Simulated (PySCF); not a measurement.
Gas-phase reaction: InH₂Cl + 2 Cl ⇌ InHCl₂ + HCl

Method: PySCF energies plus ideal-gas RRHO corrections (1 bar). † marks an energy on the PBE0/def2-TZVP geometry and frequencies. MP2 and CCSD(T) freeze the core. Open shells (unrestricted): Cl (multiplicity 2, electronic degeneracy 6); the rest are closed-shell singlets. Spin-orbit splitting is ignored; it lowers the true energy and changes the entropy of Cl. B3LYP is the form with VWN-RPA correlation. In: scalar-relativistic def2 core potential, no spin-orbit coupling. InH₂Cl, InHCl₂: computed as isolated molecules; such fragments, hydroxides, amides, oligomers or adducts are transient or little studied in the gas. MP2 isn't extrapolated to the basis-set limit; its ΔH°(298 K) is -502.5 kJ in def2-SVP and -543.5 kJ in def2-TZVPP. CCSD(T) isn't extrapolated to the basis-set limit; its ΔH°(298 K) is -478.9 kJ in def2-SVP and -510.2 kJ in def2-TZVPP. The harmonic model lacks anharmonicity and excited electronic states, which grow with temperature; levels with a mode under 35 cm⁻¹ are left out. Soft modes under 120 cm⁻¹ make the harmonic entropy rough for InHCl₂.

ΔH° and ΔS° at 298 K: B3LYP/def2-TZVP† -500 kJ, -112 J/K; BLYP/def2-TZVP† -499 kJ, -112 J/K; CCSD(T)/def2-SVP† -479 kJ, -112 J/K; CCSD(T)/def2-TZVPP† -510 kJ, -112 J/K; M06-2X/def2-TZVP† -536 kJ, -112 J/K; MP2/def2-SVP† -503 kJ, -112 J/K.

**Question.** With the heat capacities included, give log10 K (1 bar) at 600, 1000, 1400, 1800, 2500 K from B3LYP/def2-TZVP†, BLYP/def2-TZVP†, CCSD(T)/def2-SVP†, CCSD(T)/def2-TZVPP†, M06-2X/def2-TZVP†, MP2/def2-SVP†.

**Answer.** 
```
T (K)  B3LYP/def2-TZVP†  BLYP/def2-TZVP†  CCSD(T)/def2-SVP†  CCSD(T)/def2-TZVPP†  M06-2X/def2-TZVP†  MP2/def2-SVP†
-----  ----------------  ---------------  -----------------  -------------------  -----------------  -------------
600                37.7             37.6               35.8                 38.5               40.8           37.9
1000               20.2             20.1               19.0                 20.7               22.0           20.3
1400               12.6             12.6               11.8                 13.0               14.0           12.7
1800                8.4              8.4                7.8                  8.7                9.5            8.5
2500                4.3              4.3                3.8                  4.5                5.0            4.3
```
